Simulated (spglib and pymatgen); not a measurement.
Space group P4/mmm (No. 123); a = b = 4.0165 Å, c = 7.0343 Å, α = β = γ = 90.00°

```json
[
 {"atom": "In", "site": "1c", "symmetry": "4/mmm", "x": "0.5000", "y": "0.5000", "z": "0.0000"},
 {"atom": "As", "site": "1b", "symmetry": "4/mmm", "x": "0.0000", "y": "0.0000", "z": "0.5000"},
 {"atom": "Pd", "site": "4i", "symmetry": "2mm.", "x": "0.0000", "y": "0.5000", "z": "0.2887"},
 {"atom": "Pd", "site": "1a", "symmetry": "4/mmm", "x": "0.0000", "y": "0.0000", "z": "0.0000"}
]
```

### Question
Generate every atomic position in the conventional cell.

### Answer
7 atoms, in fractional coordinates:

```
atom       x       y       z
----  ------  ------  ------
In    0.5000  0.5000  0.0000
As    0.0000  0.0000  0.5000
Pd    0.0000  0.5000  0.2887
Pd    0.0000  0.5000  0.7113
Pd    0.5000  0.0000  0.2887
Pd    0.5000  0.0000  0.7113
Pd    0.0000  0.0000  0.0000
```

Coordinates from mp-1025293 of the Materials Project (computed, not measured). Analysis: spglib and pymatgen, 0.01 Å.
